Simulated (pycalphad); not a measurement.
# Phase fractions of Al-0.7372Li-1.479Cu (wt.%)

Source of the numbers: pycalphad with the COST 507 light-alloy database (1999); pressure 1 atm. The data set is of 1999 and partly superseded. Amounts are mole fractions of atoms. Kinetics are ignored, which matters at the lower temperatures.

```tsv
T (°C)	liquid	fcc	ALCULI_T1	ALCULI_T2	ALLI
667	1.000	-	-	-	-
627	0.040	0.960	-	-	-
427	-	1.000	-	-	-
387	-	0.990	0.010	-	-
347	-	0.983	0.017	-	-
307	-	0.978	0.022	-	-
267	-	0.964	0.013	0.023	-
227	-	0.949	0.003	0.048	-
187	-	0.944	-	0.056	-
147	-	0.944	-	0.056	-
```

Database names, with the compositions (at.%) that they take in these runs: ALCULI_T1: Al 50 Li 25 Cu 25; ALCULI_T2: Al 57 Li 32 Cu 11; ALLI: Al 53 Li 47.
